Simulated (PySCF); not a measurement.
Gas-phase reaction: 2 GeHCl + H → GeCl₂ + GeH₃

Computed with PySCF and rigid-rotor harmonic-oscillator thermochemistry at 1 bar. † marks an energy on the PBE0/def2-TZVP geometry and frequencies; other levels use their own. MP2 and CCSD(T) freeze the core. 6-31G* has spherical d functions here. Open shells (unrestricted): H (multiplicity 2), GeH₃ (multiplicity 2); the rest are closed-shell singlets. B3LYP is the form with VWN-RPA correlation. Ge: all electrons, no relativistic terms. GeHCl, GeH₃: computed as isolated molecules; such fragments, hydroxides, amides, oligomers or adducts are transient or little studied in the gas. MP2 isn't extrapolated to the basis-set limit. CCSD(T) isn't extrapolated to the basis-set limit.

```csv
level,"ΔH°(298 K), kJ"
B3LYP/6-31G*,-253
CCSD(T)/def2-SVP†,(withheld)
HF/def2-TZVP†,-234
MP2/def2-SVP†,-268
PBE0/def2-QZVP†,(withheld)
PBE0/def2-TZVP,(withheld)
r2SCAN/def2-TZVP†,(withheld)
ωB97X-V/def2-TZVP†,-264
```

Problem. Complete the blanks.

Solution. 
- CCSD(T)/def2-SVP†, ΔH°(298 K), kJ: -263
- PBE0/def2-QZVP†, ΔH°(298 K), kJ: -267
- PBE0/def2-TZVP, ΔH°(298 K), kJ: -266
- r2SCAN/def2-TZVP†, ΔH°(298 K), kJ: -284
